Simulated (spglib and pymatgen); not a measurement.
Gd3SnC in Pm-3m

```cif
data_CGd3Sn
_chemical_formula_sum 'Gd3 Sn1 C1'
_space_group_name_H-M_alt 'Pm-3m'
_space_group_IT_number 221
_space_group_name_Hall '-P 4 2 3'
_cell_length_a 4.94748
_cell_length_b 4.94748
_cell_length_c 4.94748
_cell_angle_alpha 90.000
_cell_angle_beta 90.000
_cell_angle_gamma 90.000
loop_
_atom_site_label
_atom_site_type_symbol
_atom_site_symmetry_multiplicity
_atom_site_Wyckoff_symbol
_atom_site_fract_x
_atom_site_fract_y
_atom_site_fract_z
_atom_site_occupancy
Gd1 Gd 3 d 0.00000 0.00000 0.50000 1
Sn1 Sn 1 b 0.50000 0.50000 0.50000 1
C1 C 1 a 0.00000 0.00000 0.00000 1
```

What layers does a cut along (110) meet, and what is the surface unit cell?

Surface mesh 4.947 Å × 6.997 Å, angle 90.0°, area 34.62 Å². The stacking repeats (up to a lateral shift) every 3.498 Å. Layers (atoms within 0.1 Å grouped), per mesh:

```csv
layer,height (Å),atoms,gap to next (Å)
1,0.00,Gd2,1.75
2,1.75,C Gd Sn,1.75
```

The structure is the DFT-relaxed one (GGA, GGA+U or r2SCAN) of Materials Project entry mp-1207074. Analysis: spglib and pymatgen, 0.01 Å.
